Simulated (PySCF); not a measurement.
C4H4OSi, SMILES C(#C)[SiH](O)C#C.

The structure is a stationary point at TPSSh-D3(BJ)/def2-SVP. This is a generated structure with no PubChem entry under its InChIKey; it may be hypothetical. The values are those of a single conformer.

The numbers are results of SMD-PBE0/6-31G* (PySCF), not measurements.

Solvation free energies are E(SMD) − E(gas) at the gas-phase geometry, for 1 M in both phases. In vacuum the dipole moment is 2.13 D.

| solvent | ΔG(solv) (kcal/mol) | its non-electrostatic (CDS) part | dipole (D) |
|---|---|---|---|
| water | ? | ? | ? |
| benzene | -2.3 | 1.3 | 2.34 |
| ethanol | -5.8 | 4.8 | 2.75 |

**Question.** Fill in the missing entries. (An estimate is asked for; the answer gives what the named calculation found.)

**Answer.** 
- water, ΔG(solv) (kcal/mol): -3.8
- water, its non-electrostatic (CDS) part: 7.5
- water, dipole (D): 2.80
